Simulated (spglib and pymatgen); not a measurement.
## SrP₂H₄O₆: a form to analyse

An unreduced description of a crystal follows.

```xyz
26
Lattice="6.5467 -4.1859 -1.6241 12.0465 -2.7548 4.3553 -3.4164 -8.2820 -4.8609" Properties=species:S:1:pos:R:3 pbc="T T T"
H     12.7281    -8.1812    -0.0661
H     15.2635    -6.4790     1.9815
H     10.6091    -8.8833    -1.0312
H      0.1786    -9.7548    -4.8278
H     13.9661   -14.0589    -1.9143
H      5.8034    -6.2467    -0.8489
H      8.2828    -7.3479    -1.8224
H      7.6623    -4.5575    -0.6175
O     14.4536    -5.8825     1.8737
O      5.1741   -11.0710    -4.1691
O      7.3546    -9.1164    -3.1317
O     10.3036    -9.6949    -1.5301
O     16.7355    -7.2929     2.2455
O     14.2716   -13.2473    -1.4154
O     12.0877    -5.2970     2.5759
O      3.7878    -6.9609    -1.9314
O      2.1941    -9.0405    -3.7453
O     11.2561    -7.3673    -0.3301
O      9.3572    -5.1772     0.9636
O     13.5379    -8.7777     0.0417
P      4.5296    -5.8176    -1.2680
P      8.1961    -4.2532     0.6516
P      1.4524   -10.1839    -4.4087
P      1.2022    -3.4663    -1.4674
Sr     4.7055    -8.6287    -3.7822
Sr     7.8232   -11.5587    -3.5186
```

Problem. Determine the space group and list the independent atoms.

Solution. Triclinic, point group -1, Pearson symbol aP26; the primitive cell holds 26 atoms. Sites, in one of the equivalent choices of origin:

Space group P-1 (No. 2); a = 5.878 Å, b = 7.248 Å, c = 8.249 Å, α = 98.02°, β = 104.28°, γ = 106.40°

| atom | site | symmetry | x | y | z |
|---|---|---|---|---|---|
| Sr | 2i | 1 | 0.6626 | 0.2861 | 0.4569 |
| H | 2i | 1 | 0.0556 | 0.9408 | 0.2922 |
| H | 2i | 1 | 0.2296 | 0.9558 | 0.0538 |
| H | 2i | 1 | 0.1567 | 0.3936 | 0.0755 |
| H | 2i | 1 | 0.5908 | 0.7181 | 0.0999 |
| P | 2i | 1 | 0.0484 | 0.2687 | 0.1719 |
| P | 2i | 1 | 0.3245 | 0.2423 | 0.7193 |
| O | 2i | 1 | 0.7772 | 0.1446 | 0.0453 |
| O | 2i | 1 | 0.0271 | 0.1852 | 0.6754 |
| O | 2i | 1 | 0.0113 | 0.3897 | 0.3225 |
| O | 2i | 1 | 0.5784 | 0.5721 | 0.3427 |
| O | 2i | 1 | 0.2026 | 0.1326 | 0.2165 |
| O | 2i | 1 | 0.4011 | 0.0737 | 0.6459 |

Coordinates from mp-765294 of the Materials Project (computed, not measured). (spglib and pymatgen; tolerance 0.01 Å.)
